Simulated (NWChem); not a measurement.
```tsv
	SMILES	formula	geometry optimised at
A	C(=O)=N[Si@@H](O)N	CH4N2O2Si	PBE-D3(BJ)/def2-SVP
B	BOC	CH5BO	B3LYP/6-31G* (spherical d)
C	BC=C	C2H5B	PBE0/def2-SVP
D	OC[Si@H](C)F	C2H7FOSi	PBE0/def2-SVP
```

**Question.** Rank by dipole moment, lowest first, as NWChem gives it at M06/6-31G*. Flexible species stand in one conformer each, which need not be the lowest.

**Answer.** C (1.42 D), B (1.83 D), D (3.14 D), A (4.02 D)
